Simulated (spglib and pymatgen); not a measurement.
## La2Co7 structure problem

Data:

```xyz
18
Lattice="2.5157 1.4524 12.3777 -2.5157 1.4524 12.3777 0.0000 -2.9049 12.3777" Properties=species:S:1:pos:R:3 pbc="T T T"
La     0.0000     0.0000    35.2141
La     0.0000     0.0000     1.9191
La     0.0000     0.0000    31.6211
La     0.0000     0.0000     5.5121
Co     0.0000     0.0000    18.5666
Co     0.0000     0.0000    26.7964
Co     0.0000     0.0000    10.3368
Co     0.0000     0.0000    22.7502
Co     0.0000     0.0000    14.3830
Co     0.0000     1.4524    12.3777
Co     1.2579     0.7262    24.7555
Co    -1.2579     0.7262    24.7555
Co     1.2473     0.7201    20.7703
Co    -1.2473    -0.7201    16.3629
Co    -1.2473     0.7201    20.7703
Co     1.2473    -0.7201    16.3629
Co     0.0000    -1.4403    20.7703
Co     0.0000     1.4403    16.3629
```

Task: Find the space group, the conventional cell and the occupied Wyckoff positions.

Result: Trigonal, point group -3m, Pearson symbol hR18; the primitive cell holds 18 atoms. Sites, in one of the equivalent choices of origin:

Space group R-3m, hexagonal axes (No. 166); a = 5.031 Å, b = 5.031 Å, c = 37.133 Å, α = 90.00°, β = 90.00°, γ = 120.00°

```tsv
atom	site	symmetry	x	y	z
La	6c	3m	0.0000	0.0000	0.0517
La	6c	3m	0.0000	0.0000	0.1484
Co	3b	-3m	0.0000	0.0000	0.5000
Co	6c	3m	0.0000	0.0000	0.2784
Co	6c	3m	0.0000	0.0000	0.3873
Co	9e	.2/m	0.0000	0.5000	0.0000
Co	18h	.m	0.0028	0.5014	0.1073
```

Structure: Materials Project mp-1189382, relaxed with DFT. Analysis: spglib and pymatgen, 0.01 Å.
